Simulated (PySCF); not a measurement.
Gas-phase reaction: W2O6 + 2 H2O ⇌ 2 WO2(OH)2

Computed with PySCF and rigid-rotor harmonic-oscillator thermochemistry at 1 bar. † marks an energy on the PBE0/def2-TZVP geometry and frequencies. MP2 and CCSD(T) freeze the core. All species are closed-shell singlets. W: scalar-relativistic def2 core potential, no spin-orbit coupling. No R ln 2 is added for the mirror-image form of WO2(OH)2. W2O6: computed as isolated molecules; such fragments, hydroxides, amides, oligomers or adducts are transient or little studied in the gas. MP2 isn't extrapolated to the basis-set limit; its ΔH°(298 K) is -147.4 kJ in def2-SVP and -125.0 kJ in def2-TZVPP. CCSD(T) isn't extrapolated to the basis-set limit. The harmonic model lacks anharmonicity and excited electronic states, which grow with temperature; levels with a mode under 35 cm⁻¹ are left out. Soft modes under 120 cm⁻¹ make the harmonic entropy rough for W2O6. Warning, large T1 diagnostic: W2O6, WO2(OH)2 (CCSD(T)/def2-SVP†).

```tsv
level	ΔE electronic, kJ	ΔH°(298 K), kJ	ΔS°(298 K), J/K	ΔG°(800 K), kJ
CCSD(T)/def2-SVP†	-169	-168	-99	-93
HF/def2-TZVP†	-193	-193	-99	-118
MP2/def2-SVP†	-148	-147	-99	-72
PBE/def2-TZVP†	-179	-179	-99	-104
r2SCAN/def2-TZVP†	-182	-182	-99	-107
ωB97X-V/def2-TZVP†	-182	-182	-99	-107
```
ΔH° is lowest at HF/def2-TZVP† and highest at MP2/def2-SVP†. No reference value is set beside these.
